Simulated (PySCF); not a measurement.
PySCF input for C₄H₄OSi, SMILES C#C[SiH](O)C#C, PBE0/pcSseg-1. Geometry optimised at TPSSh-D3(BJ)/def2-SVP. This is a generated structure with no PubChem entry under its InChIKey; it may be hypothetical. Other conformers were not sampled.

```python
import numpy as np
from pyscf import gto, scf, dft
from pyscf.prop.nmr import rks as nmr

mol = gto.M(
    atom='''
    Si   -0.43049111   -0.47585367   -0.00000000
    O     0.42718024   -1.90155255   -0.00000001
    C    -0.04120684    0.54201094    1.47860386
    C     0.22188351    1.20649219    2.46793733
    C    -0.04120685    0.54201095   -1.47860385
    C     0.22188351    1.20649221   -2.46793733
    H    -1.85215060   -0.86929231   -0.00000001
    H     1.39193673   -1.82537875   -0.00000000
    H     0.45076378    1.79350257    3.33879676
    H     0.45076378    1.79350259   -3.33879674
    ''',
    basis='pcSseg-1',
    charge=0,
    spin=0,
    max_memory=1600,
    verbose=3,
)
mf = dft.RKS(mol, xc='pbe0')
mf.grids.level = 3
mf.conv_tol = 1e-10
mf.max_cycle = 100
mf.kernel()
n = nmr.NMR(mf)
n.verbose = 2
n.max_cycle_cphf = 60
sigma = n.kernel()
print('atom   isotropic/ppm   span/ppm')
for i, s in enumerate(sigma):
    w = np.linalg.eigvalsh((s + s.T) / 2)
    print(f'{mol.atom_symbol(i):2s}{i + 1:3d} {w.mean():14.3f} {w[2] - w[0]:11.3f}')
```

Program output:

```
converged SCF energy = -519.038791013983
atom   isotropic/ppm   span/ppm
Si  1        413.441      87.348
O   2        289.812      16.605
C   3         96.671     295.627
C   4         81.834     244.932
C   5         96.671     295.627
C   6         81.834     244.932
H   7         26.632       7.724
H   8         29.776      18.756
H   9         28.895      14.165
H  10         28.895      14.165
```

The run converged.
